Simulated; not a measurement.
# Transmission past a defect: armchair graphene nanoribbon (N = 6, H edges), Ni in place of one C

What does the defect do to the conductance?

Method: DFT PBE, plane waves, PAW; relaxation of a wire's period, in the first sound run; inputs show where later runs differ.

## Step 1: Set-up

The cell holds 16 atoms: 12 C and 4 H. Cell: a = 15.002 Å, b = 7.000 Å, c = 4.260 Å, α = 90.0°, β = 90.0°, γ = 90.0°. Vacuum lies along a and b. The structure's axis is c.

## Step 2: The relaxed wire

Band widths follow the bond lengths, so the wire is relaxed first. The atoms and the third cell vector are free; the box across stays fixed as vacuum. A Fermi-Dirac smearing is set since the result may be a metal. The pressure printed is a third of the stress's trace over the whole box, vacuum included; only the stress along the axis is relaxed.

Contents of input.yaml:

```yaml
crystal:
  lattice:
    - [15.002, 0.0, 0.0]
    - [0.0, 7.0, 0.0]
    - [0.0, 0.0, 4.26]
  atoms:
    - { symbol: C, position: [0.295070469, 0.5, 0.0] }
    - { symbol: C, position: [0.459016086, 0.5, 0.0] }
    - { symbol: C, position: [0.622961703, 0.5, 0.0] }
    - { symbol: C, position: [0.295070469, 0.5, 0.333333333] }
    - { symbol: C, position: [0.459016086, 0.5, 0.333333333] }
    - { symbol: C, position: [0.622961703, 0.5, 0.333333333] }
    - { symbol: H, position: [0.766702755, 0.5, 0.374413146] }
    - { symbol: H, position: [0.233302226, 0.5, 0.458920188] }
    - { symbol: C, position: [0.377043278, 0.5, 0.5] }
    - { symbol: C, position: [0.540988895, 0.5, 0.5] }
    - { symbol: C, position: [0.704934512, 0.5, 0.5] }
    - { symbol: C, position: [0.377043278, 0.5, 0.833333333] }
    - { symbol: C, position: [0.540988895, 0.5, 0.833333333] }
    - { symbol: C, position: [0.704934512, 0.5, 0.833333333] }
    - { symbol: H, position: [0.233302226, 0.5, 0.874413146] }
    - { symbol: H, position: [0.766702755, 0.5, 0.958920188] }
kpoints:
  mp_grid: { grid: [1, 1, 19] }
scf:
  occupations: { method: fermi_dirac, width: 0.05 }
hamiltonian:
  xc: pbe
relax:
  cell: { fix: [a, b, alpha, beta, gamma] }
  max_steps: 60
```

The run is started by

```bash
$ dft run input.yaml --threads 4 --pin off --max-ram 16384MiB --backend cpu --events-out ev --progress --plain --runs-dir out
```

Numbers of over 12 decimals in the logs are rounded to 6 here.

The program printed:

```text
Engine: dft, aarch64-unknown-linux-gnu
Pseudopotentials: kind: paw
Pseudopotential: C, paw, valence charge 4, recommended cutoff 420 eV (normal), C.paw
Pseudopotential: H, paw, valence charge 1, recommended cutoff 420 eV (normal), H.paw
Functional definition: PBE
  parameter kappa = 0.804
  parameter beta = 0.066725
  exchange = pbe_x(kappa = kappa, mu = beta*pi^2/3)
  correlation = pbe_c(beta = beta)
Crystal: 16 atoms, lattice volume = 447.360 Å³
Basis set: ecut = 420 eV, 8735 PW (Γ), exchange–correlation on 216×96×60 points (8 copies of the dense FFT grid, shifted against one another)
Bands: 42, of which v1, the nominal top of the filled ones, is band 26 counted from 1 (25 counted from 0)
Symmetry: 8 space group operations
Space group: Pmma (ITA 51), of the structure as read, at distance tolerance 7.6e-5 Å
k-points: 10 of 19
Non-local potential: C, projectors of the file, l = 0: 2, l = 1: 2, l = 2: 1
Non-local potential: H, projectors of the file, l = 0: 2, l = 1: 1
PAW form: soft (Blöchl's): semilocal exchange-correlation on the pseudo side does not see the compensation charge
PAW one-centre angular grid: C, 110 points (default); XC on 64 Gauss nodes
PAW one-centre angular grid: H, 110 points (default); XC on 64 Gauss nodes
Initial density: superposition of atomic densities (neutral atoms: chi_scale 0, normalization atom), corrected by the library's trained network
Initial wavefunctions: pseudopotential atomic-orbital guess
Functional: x = pbe(κ = 0.804, μ = 0.219515), c = pbe(β = 0.066725)
SCF iter   1: F=—  HF=-3074.349757 eV  |F-HF|=—  |Δ(HF+E_count)|=         —  Δρ=2.51e-3  dr2=1.08e-1  ethr=1.77e-3  ⟨swp⟩=9.4  Hψ=2466  notcnv=0  defer=61
preconditioner: auto → Resta (q_TF=auto, 1.906 Å⁻¹)  ε∞=1.8  [insulator: Δε(μ)=0.949 eV  Ē_g=13.966 eV  σ=0.050 eV  W_gap=1.00  n_scr=54 (ndim 8)  ℏωp=12.7 eV  f_vac=0.642  D(μ)=0.00/eV (n_scr^D=0)  ε∞_Penn≈1.8  vacuum switching on, ρ_ref=1.4e-2 e/Å³]
SCF iter   2: F=—  HF=-3074.329633 eV  |F-HF|=—  |Δ(HF+E_count)|=   2.01e-2  Δρ=2.06e-3  dr2=3.04e-2  ethr=2.08e-4  ⟨swp⟩=2.6  Hψ=709  notcnv=0  defer=92
SCF iter   3: F=—  HF=-3074.324548 eV  |F-HF|=—  |Δ(HF+E_count)|=   5.09e-3  Δρ=8.66e-4  dr2=3.66e-3  ethr=5.84e-5  ⟨swp⟩=2.0  Hψ=544  notcnv=0  defer=92
SCF iter   4: F=—  HF=-3074.325129 eV  |F-HF|=—  |Δ(HF+E_count)|=   5.81e-4  Δρ=2.51e-4  dr2=2.75e-4  ethr=7.04e-6  ⟨swp⟩=2.4  Hψ=614  notcnv=0  defer=92
SCF iter   5: F=—  HF=-3074.325425 eV  |F-HF|=—  |Δ(HF+E_count)|=   2.95e-4  Δρ=6.89e-5  dr2=2.03e-5  ethr=5.29e-7  ⟨swp⟩=2.2  Hψ=611  notcnv=0  defer=92
SCF iter   6: F=—  HF=-3074.325571 eV  |F-HF|=—  |Δ(HF+E_count)|=   1.46e-4  Δρ=2.25e-5  dr2=1.78e-6  ethr=3.90e-8  ⟨swp⟩=2.0  Hψ=693  notcnv=0  defer=92
SCF iter   7: F=-3074.325572 eV  HF=-3074.325571 eV  |F-HF|=9.00e-8  |Δ(HF+E_count)|=   2.86e-7  Δρ=4.54e-6  dr2=4.85e-8  ethr=1.92e-10  ⟨swp⟩=3.5  Hψ=1570  notcnv=0
SCF 1 converged in 7 iterations: F = -3074.325572 eV  dr2 = 4.85e-8
  greatest PAW one-centre occupation: 0.674 electrons in one spin orbital (limit 2), on the C atom at site 12 (counted from 0), in its partial waves of l = 0
relax step   1: F+E_penalty+E_count = -3074.32557155 eV  Δ(F+E_penalty+E_count) = +0.000e0 eV  max|allowed force component| = 2.219e0 eV/Å  Δτ_max = 0.0000 Å  P = +0.413 GPa  Ω = 447.360 Å³  fix = [a, b, alpha, beta, gamma]  reactions: a -0.037, b +0.099 GPa  (7 SCF iters, dr2 threshold 1.00e-7 eV, accepted)
Crystal: 16 atoms, lattice volume = 451.996 Å³
Basis set: ecut = 420 eV, 8807 PW (Γ), exchange–correlation on 216×96×60 points (8 copies of the dense FFT grid, shifted against one another)
Initial density: handed on by an earlier stage of this run
Initial wavefunctions: those handed on with the density
iter 1 solved again at ethr=1.72e-4 eV; its pass at ethr=3.10e-3 eV (dr2=8.96e-2 eV) is discarded
SCF iter   1: F=—  HF=-3074.557398 eV  |F-HF|=—  |Δ(HF+E_count)|=         —  Δρ=5.33e-3  dr2=9.40e-2  ethr=1.72e-4  ⟨swp⟩=4.4  Hψ=1881  notcnv=0
preconditioner: auto → Resta (q_TF=auto, 1.903 Å⁻¹)  ε∞=1.8  [insulator: Δε(μ)=1.049 eV  Ē_g=13.717 eV  σ=0.050 eV  W_gap=1.00  n_scr=54 (ndim 8)  ℏωp=12.6 eV  f_vac=0.649  D(μ)=0.00/eV (n_scr^D=0)  ε∞_Penn≈1.8  vacuum switching on, ρ_ref=1.4e-2 e/Å³]
SCF iter   2: F=—  HF=-3074.536433 eV  |F-HF|=—  |Δ(HF+E_count)|=   2.10e-2  Δρ=2.25e-3  dr2=1.46e-2  ethr=1.72e-4  ⟨swp⟩=2.2  Hψ=782  notcnv=0
SCF iter   3: F=—  HF=-3074.535134 eV  |F-HF|=—  |Δ(HF+E_count)|=   1.30e-3  Δρ=1.01e-3  dr2=3.41e-3  ethr=2.80e-5  ⟨swp⟩=2.5  Hψ=690  notcnv=0
SCF iter   4: F=—  HF=-3074.534939 eV  |F-HF|=—  |Δ(HF+E_count)|=   1.95e-4  Δρ=3.07e-4  dr2=3.08e-4  ethr=6.56e-6  ⟨swp⟩=2.3  Hψ=599  notcnv=0
SCF iter   5: F=—  HF=-3074.535112 eV  |F-HF|=—  |Δ(HF+E_count)|=   1.73e-4  Δρ=7.92e-5  dr2=2.52e-5  ethr=5.92e-7  ⟨swp⟩=2.1  Hψ=617  notcnv=0
SCF iter   6: F=-3074.535115 eV  HF=-3074.535114 eV  |F-HF|=4.72e-7  |Δ(HF+E_count)|=   2.73e-6  Δρ=1.97e-5  dr2=1.36e-6  ethr=3.08e-9  ⟨swp⟩=3.8  Hψ=1655  notcnv=0
SCF 2 converged in 6 iterations: F = -3074.535115 eV  dr2 = 1.36e-6
  greatest PAW one-centre occupation: 0.675 electrons in one spin orbital (limit 2), on the C atom at site 13 (counted from 0), in its partial waves of l = 0
relax step   2: F+E_penalty+E_count = -3074.53511496 eV  Δ(F+E_penalty+E_count) = -2.095e-1 eV  max|allowed force component| = 5.990e-1 eV/Å  Δτ_max = 0.0490 Å  P = +0.109 GPa  Ω = 451.996 Å³  energy of the carried Pulay correction = -4.346e-3 eV  fix = [a, b, alpha, beta, gamma]  reactions: a +0.184, b +0.087 GPa  (6 SCF iters, dr2 threshold 1.60e-6 eV, accepted)
Crystal: 16 atoms, lattice volume = 452.640 Å³
Basis set: ecut = 420 eV, 8831 PW (Γ), exchange–correlation on 216×96×60 points (8 copies of the dense FFT grid, shifted against one another)
iter 1 solved again at ethr=1.90e-5 eV; its pass at ethr=3.10e-3 eV (dr2=9.88e-3 eV) is discarded
SCF iter   1: F=—  HF=-3074.555135 eV  |F-HF|=—  |Δ(HF+E_count)|=         —  Δρ=1.72e-3  dr2=1.04e-2  ethr=1.90e-5  ⟨swp⟩=2.3  Hψ=1638  notcnv=0
preconditioner: auto → Resta (q_TF=auto, 1.902 Å⁻¹)  ε∞=1.8  [insulator: Δε(μ)=1.088 eV  Ē_g=13.722 eV  σ=0.050 eV  W_gap=1.00  n_scr=54 (ndim 8)  ℏωp=12.6 eV  f_vac=0.647  D(μ)=0.00/eV (n_scr^D=0)  ε∞_Penn≈1.8  vacuum switching on, ρ_ref=1.4e-2 e/Å³]
SCF iter   2: F=—  HF=-3074.552538 eV  |F-HF|=—  |Δ(HF+E_count)|=   2.60e-3  Δρ=7.12e-4  dr2=1.68e-3  ethr=1.90e-5  ⟨swp⟩=2.0  Hψ=608  notcnv=0
SCF iter   3: F=—  HF=-3074.552315 eV  |F-HF|=—  |Δ(HF+E_count)|=   2.23e-4  Δρ=3.32e-4  dr2=4.23e-4  ethr=3.24e-6  ⟨swp⟩=2.3  Hψ=647  notcnv=0
SCF iter   4: F=—  HF=-3074.552425 eV  |F-HF|=—  |Δ(HF+E_count)|=   1.10e-4  Δρ=8.54e-5  dr2=2.10e-5  ethr=8.13e-7  ⟨swp⟩=2.1  Hψ=597  notcnv=0
SCF iter   5: F=—  HF=-3074.552428 eV  |F-HF|=—  |Δ(HF+E_count)|=   2.63e-6  Δρ=2.14e-5  dr2=1.99e-6  ethr=4.04e-8  ⟨swp⟩=2.2  Hψ=647  notcnv=0
SCF iter   6: F=-3074.552428 eV  HF=-3074.552428 eV  |F-HF|=1.21e-8  |Δ(HF+E_count)|=   1.11e-7  Δρ=6.46e-6  dr2=1.46e-7  ethr=3.08e-9  ⟨swp⟩=5.0  Hψ=1321  notcnv=0
SCF 3 converged in 6 iterations: F = -3074.552428 eV  dr2 = 1.46e-7
  greatest PAW one-centre occupation: 0.677 electrons in one spin orbital (limit 2), on the C atom at site 13 (counted from 0), in its partial waves of l = 0
relax step   3: F+E_penalty+E_count = -3074.55242806 eV  Δ(F+E_penalty+E_count) = -1.731e-2 eV  max|allowed force component| = 8.162e-2 eV/Å  Δτ_max = 0.0129 Å  P = +0.067 GPa  Ω = 452.640 Å³  energy of the carried Pulay correction = -4.946e-3 eV  fix = [a, b, alpha, beta, gamma]  reactions: a -0.035, b +0.085 GPa  (6 SCF iters, dr2 threshold 1.60e-6 eV, accepted)
[...]
relax step   4: F+E_penalty+E_count = -3074.55266517 eV  Δ(F+E_penalty+E_count) = -2.371e-4 eV  max|allowed force component| = 3.281e-2 eV/Å  Δτ_max = 0.0013 Å  P = +0.026 GPa  Ω = 452.821 Å³  energy of the carried Pulay correction = -5.115e-3 eV  fix = [a, b, alpha, beta, gamma]  reactions: a -0.013, b +0.085 GPa  (4 SCF iters, dr2 threshold 4.16e-7 eV, accepted)
[...]
relax step   5: F+E_penalty+E_count = -3074.55271765 eV  Δ(F+E_penalty+E_count) = -5.249e-5 eV  max|allowed force component| = 3.434e-3 eV/Å  Δτ_max = 0.0006 Å  P = +0.032 GPa  Ω = 452.801 Å³  energy of the carried Pulay correction = -5.096e-3 eV  fix = [a, b, alpha, beta, gamma]  reactions: a +0.007, b +0.085 GPa  (4 SCF iters, dr2 threshold 6.73e-8 eV, accepted)
Initial wavefunctions: pseudopotential atomic-orbital guess (no wavefunctions were taken with the density)
iter 1 solved again at ethr=4.58e-7 eV; its pass at ethr=3.10e-3 eV (dr2=2.38e-4 eV) is discarded
SCF iter   1: F=—  HF=-3074.556679 eV  |F-HF|=—  |Δ(HF+E_count)|=         —  Δρ=6.59e-5  dr2=1.48e-6  ethr=4.58e-7  ⟨swp⟩=9.2  Hψ=4330  notcnv=0  defer=4
preconditioner: auto → Resta (q_TF=auto, 1.902 Å⁻¹)  ε∞=1.8  [insulator: Δε(μ)=1.113 eV  Ē_g=13.728 eV  σ=0.050 eV  W_gap=1.00  n_scr=54 (ndim 8)  ℏωp=12.6 eV  f_vac=0.648  D(μ)=0.00/eV (n_scr^D=0)  ε∞_Penn≈1.8  vacuum switching on, ρ_ref=1.4e-2 e/Å³]
SCF iter   2: F=—  HF=-3074.557607 eV  |F-HF|=—  |Δ(HF+E_count)|=   9.28e-4  Δρ=3.34e-5  dr2=3.68e-7  ethr=2.85e-9  ⟨swp⟩=2.9  Hψ=770  notcnv=0  defer=6
SCF iter   3: F=—  HF=-3074.557982 eV  |F-HF|=—  |Δ(HF+E_count)|=   3.74e-4  Δρ=3.71e-6  dr2=5.53e-8  ethr=7.07e-10  ⟨swp⟩=2.0  Hψ=744  notcnv=0  defer=8
SCF iter   4: F=—  HF=-3074.557989 eV  |F-HF|=—  |Δ(HF+E_count)|=   7.57e-6  Δρ=1.21e-6  dr2=8.63e-9  ethr=1.06e-10  ⟨swp⟩=2.0  Hψ=545  notcnv=0  defer=8
SCF iter   5: F=—  HF=-3074.557989 eV  |F-HF|=—  |Δ(HF+E_count)|=   6.63e-8  Δρ=5.16e-7  dr2=8.30e-10  ethr=1.66e-11  ⟨swp⟩=2.0  Hψ=529  notcnv=0  defer=8
SCF iter   6: F=-3074.557989 eV  HF=-3074.557989 eV  |F-HF|=6.28e-11  |Δ(HF+E_count)|=   5.35e-9  Δρ=1.43e-7  dr2=1.07e-10  ethr=1.00e-12  ⟨swp⟩=5.0  Hψ=1438  notcnv=0
SCF 6 converged in 6 iterations: F = -3074.557989 eV  dr2 = 1.07e-10
relax step   6: F+E_penalty+E_count = -3074.55798928 eV  Δ(F+E_penalty+E_count) = -5.272e-3 eV  max|allowed force component| = 2.805e-3 eV/Å  Δτ_max = 0.0000 Å  P = +0.046 GPa  Ω = 452.801 Å³  fix = [a, b, alpha, beta, gamma]  reactions: a +0.008, b +0.109 GPa  stress off target by 2.31e-2 GPa on what of the cell is left free  SCF on the basis re-selected at this cell (its energy is not comparable with the rows above)  (6 SCF iters)
basis re-selected at this cell: Δ(F+E_penalty+E_count) = -5.272e-3 eV, ΔP = +0.014 GPa vs the last step (what re-selecting the basis moved, of the pressure what is left beyond the Pulay correction that the steps carried, after the strain that the cell walked since its last selection, with what the two solves' SCF thresholds leave and, on support functions, any second-order correction that the steps lacked; it is no m [...]
SCF converged after 6 iterations
Free energy (F): -3074.557989 eV
Harris-Foulkes:  -3074.557989 eV  (|F-HF|=6.28e-11)
Internal energy: -3074.557987 eV  (E = F + TS)
E sigma→0 (E₀):  -3074.557988 eV
Entropy (-TS):   -0.000002 eV (-0.000 meV/atom)
Fermi energy:    -1.155890 eV
--- Per-component energies (eV) ---
  E_band       = -517.247382
  E_kinetic    = 1142.178901
  E_local      = -9699.735206  (includes V_loc(G=0)·N_el)
  E_nonlocal   = 334.701175
  E_hartree    = 4273.534453
  E_xc         = -610.394581
  E_vxc        = -757.151062  (∫ρ·V_xc dr)
  E_paw        = -1194.290697  (= ΣΔE_a)
  E_vpaw       = -84.304786  (= ΣTr[D̂ρ^β])
  E_aug_tail   = -0.005428  (compensation charges beyond the density's cutoff)
  E_ewald      = 2679.453395
  E_smearing   = -0.000002  (= −TS)
  E_closure    = -0.000000  (closes the sum)
  Σ components = -3074.557989   (vs F -3074.557989, Δ=0.00e0)
--- Forces (eV/Å), atoms counted from 1 ---
  atom   1  C      0.00138724    -0.00000000    -0.00280466
  atom   2  C     -0.00084978     0.00000000    -0.00098740
  atom   3  C     -0.00084859     0.00000000     0.00232381
  atom   4  C      0.00138724     0.00000000     0.00280466
  atom   5  C     -0.00084978     0.00000000     0.00098740
  atom   6  C     -0.00084859    -0.00000000    -0.00232381
  atom   7  H      0.00240445     0.00000000    -0.00062664
  atom   8  H     -0.00240445     0.00000000     0.00062664
  atom   9  C      0.00084859    -0.00000000     0.00232381
  atom  10  C      0.00084978     0.00000000    -0.00098740
  atom  11  C     -0.00138724    -0.00000000    -0.00280466
  atom  12  C      0.00084859     0.00000000    -0.00232381
  atom  13  C      0.00084978     0.00000000     0.00098740
  atom  14  C     -0.00138724     0.00000000     0.00280466
  atom  15  H     -0.00240445     0.00000000    -0.00062664
  atom  16  H      0.00240445     0.00000000     0.00062664
  max |Σ_I F_I| component: 1.73e-18 eV/Å
--- Stress (GPa, compression-positive) ---
        0.007560       0.000000       0.000000
        0.000000       0.108640       0.000000
        0.000000       0.000000       0.023138
  P = ⅓ Tr σ = 0.0464 GPa (0.464 kbar)
--- Relaxed structure (5 steps of the walk, 5 accepted, 1 SCFs on fresh bases) ---
  F+E_penalty+E_count = -3074.55798928 eV   max|allowed force component| = 2.805e-3 eV/Å   (the final SCF, on the basis selected at the relaxed cell)
  cell:  # Å, volume = 452.8012 Å³
    - [15.002, 0.0, 0.0]
    - [0.0, 7.0, 0.0]
    - [0.0, 0.0, 4.311817]
  atoms:
    - { symbol: C, position: [0.296865, 0.5, 0.00707722] }
    - { symbol: C, position: [0.458617, 0.5, 0.000435019] }
    - { symbol: C, position: [0.623195, 0.5, -0.0016888] }
    - { symbol: C, position: [0.296865, 0.5, 0.326256] }
    - { symbol: C, position: [0.458617, 0.5, 0.332898] }
    - { symbol: C, position: [0.623195, 0.5, 0.335022] }
    - { symbol: H, position: [0.767086, 0.5, 0.388178] }
    - { symbol: H, position: [0.232914, 0.5, 0.445155] }
    - { symbol: C, position: [0.376805, 0.5, 0.498311] }
    - { symbol: C, position: [0.541383, 0.5, 0.500435] }
    - { symbol: C, position: [0.703135, 0.5, 0.507077] }
    - { symbol: C, position: [0.376805, 0.5, 0.835022] }
    - { symbol: C, position: [0.541383, 0.5, 0.832898] }
    - { symbol: C, position: [0.703135, 0.5, 0.826256] }
    - { symbol: H, position: [0.232914, 0.5, 0.888178] }
    - { symbol: H, position: [0.767086, 0.5, 0.945155] }
```

Run time: 16 s. Hardware: 4 threads of Arm Neoverse V1, shared host; peak memory 0.87 GiB.

Step by step:

```
step  energy less that of the first step (eV)  largest force component (eV/Å)  pressure (GPa)  volume (Å³)
   1                                   0.0000                          2.2187            0.41       447.36
   2                                  -0.2095                          0.5990            0.11       452.00
   3                                  -0.2269                          0.0816            0.07       452.64
   4                                  -0.2271                          0.0328            0.03       452.82
   5                                  -0.2271                          0.0034            0.03       452.80
  6*                                  -0.2324                          0.0028            0.05       452.80
```

Relaxation steps marked * repeat the geometry before them on a plane-wave basis chosen anew for their cell, so energy and pressure can jump there.

Forces are held to the 8 operations that the run works with; a distortion that breaks them can't arise in this run.

```
cell as run  before  after  change
      c (Å)   4.260  4.312  +1.2 %
```

The atoms that moved most (Å, along periodic axes as changes of fractional coordinates times the final cell, across vacuum about the mean position):

```
atom      dx     dy      dz  length
  H8  -0.006  0.000  -0.059   0.060
 H16   0.006  0.000  -0.059   0.060
 H15  -0.006  0.000   0.059   0.060
  H7   0.006  0.000   0.059   0.060
  C1   0.027  0.000   0.031   0.041
 C11  -0.027  0.000   0.031   0.041
  C4   0.027  0.000  -0.031   0.041
 C14  -0.027  0.000  -0.031   0.041
```

The relaxed structure:

```cif
data_structure
_symmetry_space_group_name_H-M 'P 1'
_symmetry_Int_Tables_number 1
_cell_length_a 15.0020
_cell_length_b 7.0000
_cell_length_c 4.3118
_cell_angle_alpha 90.000
_cell_angle_beta 90.000
_cell_angle_gamma 90.000
_cell_volume 452.80
loop_
_atom_site_label
_atom_site_type_symbol
_atom_site_fract_x
_atom_site_fract_y
_atom_site_fract_z
_atom_site_occupancy
C1 C 0.29687 0.50000 0.00708 1
C2 C 0.45862 0.50000 0.00044 1
C3 C 0.62320 0.50000 0.99831 1
C4 C 0.29687 0.50000 0.32626 1
C5 C 0.45862 0.50000 0.33290 1
C6 C 0.62320 0.50000 0.33502 1
H7 H 0.76709 0.50000 0.38818 1
H8 H 0.23291 0.50000 0.44516 1
C9 C 0.37680 0.50000 0.49831 1
C10 C 0.54138 0.50000 0.50044 1
C11 C 0.70313 0.50000 0.50708 1
C12 C 0.37680 0.50000 0.83502 1
C13 C 0.54138 0.50000 0.83290 1
C14 C 0.70313 0.50000 0.82626 1
H15 H 0.23291 0.50000 0.88818 1
H16 H 0.76709 0.50000 0.94516 1
```

Numbers from this step:

| Property | Result |
| --- | --- |
| cell length along the wire | 4.312 Å |

The cell's length comes to 4.312 Å with spin left out.

(Part 1 of 4 ends here.)

[Logs are printed without paths, hosts, clocks, repeated set-up lines and the standing remarks that a program may print on its own settings, such as how far it seeks lower states.]

[Hosts, paths, dates, database ids (printed as entryN), source tags and the programs' standing remarks are cut or masked in the printed files.]
